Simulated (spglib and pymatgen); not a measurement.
# YEr: a form to analyse

```
YEr
1.0
    3.59884     0.00000     0.00000
   -1.79942     3.11669     0.00000
    0.00000     0.00000     5.78266
Y Er
1 1
Direct
  0.00000   0.00000   0.00000
  0.33333   0.66667   0.50000
```

Problem. Give the reciprocal lattice vectors (with 2π) and the volume of the Brillouin zone.

Solution. rows in 1/Å:
```
1.7459  1.0080  0.0000
0.0000  2.0160  0.0000
0.0000  0.0000  1.0866
```

Zone volume 3.824 Å⁻³.

Problem. How many irreducible k-points remain of a Γ-centred 18×18×8 mesh, with time reversal?

Solution. 185 of 2592.

Problem. Which high-symmetry points and path would a band plot use?

Solution. This is not unique; one that fits is the path of Hinuma et al. (seekpath, lattice type hP2): Γ–M, M–K, K–Γ, Γ–A, A–L, L–H, H–A, L–M, H–K.

| point | k1 | k2 | k3 |
|---|---|---|---|
| Γ | 0.0000 | 0.0000 | 0.0000 |
| M | 0.5000 | 0.0000 | 0.0000 |
| K | 0.3333 | 0.3333 | 0.0000 |
| A | 0.0000 | 0.0000 | 0.5000 |
| L | 0.5000 | 0.0000 | 0.5000 |
| H | 0.3333 | 0.3333 | 0.5000 |

Structure: Materials Project mp-1215904, relaxed with DFT. Analysis: spglib and pymatgen, 0.01 Å.
